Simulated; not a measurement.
A geometry optimisation was started from the structure below. HfF3(CH3), start shape: square planar, trans C/F, F/F.

```xyz
8

Hf     0.0000     1.1081     0.0000
F      2.3360     1.1081     0.0000
F      0.0000     3.4441     0.0000
F     -2.3360     1.1081     0.0000
C      0.0000    -1.4192     0.0000
H      0.0000    -1.7831     1.0275
H     -0.8898    -1.7831    -0.5137
H      0.8898    -1.7831    -0.5137
```
Charge 0, spin multiplicity 1.

Calculation: B3LYP (VWN5)/def2-TZVP with def2 ECPs, restricted.

After 17 energy evaluations the energy has fallen by 148.6 kcal/mol and the intended bonds are there, in a shape that is tetrahedral. The end point (C3v): minimum.

Final distances Hf1–F2 1.914 Å, Hf1–F3 1.914 Å, Hf1–F4 1.914 Å, Hf1–C5 2.218 Å; angles at Hf1 106, 106, 106, 113, 113, 113°.

Spin–orbit coupling is left out, which matters for heavy atoms. Bonds are judged by distance (1.2 times the sum of covalent radii, 1.32 for bridging hydrogen, 1.5 where pieces are held stiffly; atoms across a flat four-ring of two O, N, S or halogen bridges, and doubly bridged s-block atoms, are not joined).
